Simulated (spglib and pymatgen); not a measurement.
Ba$_{3}$Dy$_{2}$MoO$_{9}$ structure problem

```
CELL_PARAMETERS angstrom
     -3.04980     4.32452     9.15352
      3.04980    -4.32452     9.15352
      3.04980     4.32452    -9.15352
ATOMIC_POSITIONS crystal
  Ba 0.26460 0.50000 0.76460
  Ba 0.73540 0.50000 0.23540
  Ba 0.90200 0.16090 0.74110
  Ba 0.09800 0.83910 0.25890
  Ba 0.41980 0.16090 0.25890
  Ba 0.58020 0.83910 0.74110
  Dy 0.00000 0.00000 0.00000
  Dy 0.67190 0.67190 0.00000
  Dy 0.32810 0.32810 0.00000
  Dy 0.50000 0.00000 0.50000
  Mo 0.16590 0.66590 0.50000
  Mo 0.83410 0.33410 0.50000
  O  0.24680 0.00000 0.24680
  O  0.75320 0.00000 0.75320
  O  0.94160 0.67010 0.27150
  O  0.05840 0.32990 0.72850
  O  0.39860 0.67010 0.72850
  O  0.60140 0.32990 0.27150
  O  0.58960 0.34010 0.75050
  O  0.41040 0.65990 0.24950
  O  0.58960 0.83910 0.24950
  O  0.41040 0.16090 0.75050
  O  0.24000 0.96940 0.72940
  O  0.76000 0.03060 0.27060
  O  0.24000 0.51060 0.27060
  O  0.76000 0.48940 0.72940
  O  0.91030 0.63870 0.72840
  O  0.08970 0.36130 0.27160
  O  0.91030 0.18190 0.27160
  O  0.08970 0.81810 0.72840
```

**Question.** Convert this structure to an XYZ file.

**Answer.** 
```xyz
30
Lattice="-3.0498 4.3245 9.1535 3.0498 -4.3245 9.1535 3.0498 4.3245 -9.1535" Properties=species:S:1:pos:R:3 pbc="T T T"
Ba     3.0498     2.2885     0.0000
Ba     0.0000     2.0360     9.1535
Ba     0.0000     6.4098     2.9456
Ba     3.0498    -2.0853     6.2079
Ba     0.0000     2.2392     2.9456
Ba     3.0498     2.0853     6.2079
Dy     0.0000     0.0000     0.0000
Dy     0.0000     0.0000    12.3005
Dy     0.0000     0.0000     6.0065
Dy     0.0000     4.3245     0.0000
Mo     3.0498     0.0000     3.0371
Mo     0.0000     4.3245     6.1164
O      0.0000     2.1346     0.0000
O      0.0000     6.5145     0.0000
O      0.0000     2.3482    12.2675
O      3.0498     1.9763    -3.1140
O      3.0498     1.9763     3.1140
O      0.0000     2.3482     6.0395
O      1.5279     4.3245     1.6403
O      1.5218     0.0000     7.5132
O      1.5218     0.0000    10.7938
O      1.5279     4.3245    -1.6403
O      4.4490     0.0000     4.3937
O     -1.3992     4.3245     4.7598
O      1.6505     0.0000     4.3937
O      1.3992     4.3245     4.7598
O      1.3931     4.3245     7.5114
O      1.6566     0.0000     1.6421
O     -1.3931     4.3245     7.5114
O      4.4429     0.0000     1.6421
```

Structure: Materials Project mp-1228336, relaxed with DFT. Analysis: spglib and pymatgen, 0.01 Å.
